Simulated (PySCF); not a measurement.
Mg(GeH3)(OSiH3) (GeH6MgOSi), SMILES [SiH3][O][Mg][GeH3]. Atoms are numbered in the order given.

```xyz
10

Mg     0.0000     0.0000    -0.2358
Ge     0.0000     0.0000     2.3302
H      0.7873     1.1900     2.9363
H     -1.4242     0.0868     2.9363
H      0.6369    -1.2768     2.9363
O      0.0000     0.0000    -2.0402
Si     0.0000     0.0000    -3.6816
H      0.6982    -1.2075    -4.2271
H      0.6966     1.2084    -4.2271
H     -1.3948    -0.0009    -4.2271
```
Charge 0, spin multiplicity 1.

Coordinates come from a B3LYP-D3(BJ)/def2-SVP optimisation. The structure was generated by enumeration; whether it is a known compound was not checked. One conformer was computed; it need not be the lowest.

Two levels are set side by side: PBE/pcSseg-1 (PySCF) and HF/pcSseg-1 (PySCF). GIAO shifts against GeH4 (⁷³Ge), H2O (¹⁷O), TMS (²⁹Si), TMS (¹H) at the same level; non-relativistic, no solvent, atoms listed together averaged. Differences are taken from unrounded values.

| quantity | PBE |
|---|---|
| δ(⁷³Ge) of Ge2 (ppm) | -136.6 |
| δ(¹H) of H3, H4, H5 (ppm) | 3.38 |
| δ(¹⁷O) of O6 (ppm) | 16.7 |
| δ(²⁹Si) of Si7 (ppm) | -45.8 |
| δ(¹H) of H8, H9, H10 (ppm) | 5.68 |

These are the PBE values. What does HF give? (The exact figures need the calculation; the answer reports its results.)


```json
[
 {"quantity": "δ(⁷³Ge) of Ge2 (ppm)", "HF": "-122.5", "PBE minus HF": "-14.2"},
 {"quantity": "δ(¹H) of H3, H4, H5 (ppm)", "HF": "3.19", "PBE minus HF": "0.19"},
 {"quantity": "δ(¹⁷O) of O6 (ppm)", "HF": "-14.6", "PBE minus HF": "31.3"},
 {"quantity": "δ(²⁹Si) of Si7 (ppm)", "HF": "-51.1", "PBE minus HF": "5.3"},
 {"quantity": "δ(¹H) of H8, H9, H10 (ppm)", "HF": "4.74", "PBE minus HF": "0.94"}
]
```

Rough cost on one machine, each run with all the roots and properties that it gave: HF against PBE within a factor of 2.
